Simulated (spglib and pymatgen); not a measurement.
Space group P-1 (No. 2); a = 5.6135 Å, b = 6.4657 Å, c = 7.2623 Å, α = 65.38°, β = 70.59°, γ = 75.60°

| atom | site | symmetry | x | y | z |
|---|---|---|---|---|---|
| K | 2i | 1 | 0.8079 | 0.3003 | 0.1096 |
| Os | 2i | 1 | 0.1845 | 0.3584 | 0.4515 |
| Os | 2i | 1 | 0.6342 | 0.0867 | 0.7629 |
| O | 2i | 1 | 0.3015 | 0.0404 | 0.9617 |
| O | 2i | 1 | 0.0131 | 0.8919 | 0.3739 |
| O | 2i | 1 | 0.3000 | 0.2200 | 0.2363 |
| O | 2i | 1 | 0.1020 | 0.4780 | 0.6760 |
| O | 2i | 1 | 0.3781 | 0.6091 | 0.2591 |
| O | 2i | 1 | 0.4874 | 0.1868 | 0.5386 |

Expand the sites to the full conventional cell.

18 atoms, in fractional coordinates:

```csv
atom,x,y,z
K,0.1921,0.6997,0.8904
K,0.8079,0.3003,0.1096
Os,0.1845,0.3584,0.4515
Os,0.8155,0.6416,0.5485
Os,0.3658,0.9133,0.2371
Os,0.6342,0.0867,0.7629
O,0.3015,0.0404,0.9617
O,0.6985,0.9596,0.0383
O,0.0131,0.8919,0.3739
O,0.9869,0.1081,0.6261
O,0.3000,0.2200,0.2363
O,0.7000,0.7800,0.7637
O,0.1020,0.4780,0.6760
O,0.8980,0.5220,0.3240
O,0.3781,0.6091,0.2591
O,0.6219,0.3909,0.7409
O,0.4874,0.1868,0.5386
O,0.5126,0.8132,0.4614
```

Coordinates from mp-554461 of the Materials Project (computed, not measured). By spglib and pymatgen, symprec 0.01 Å.
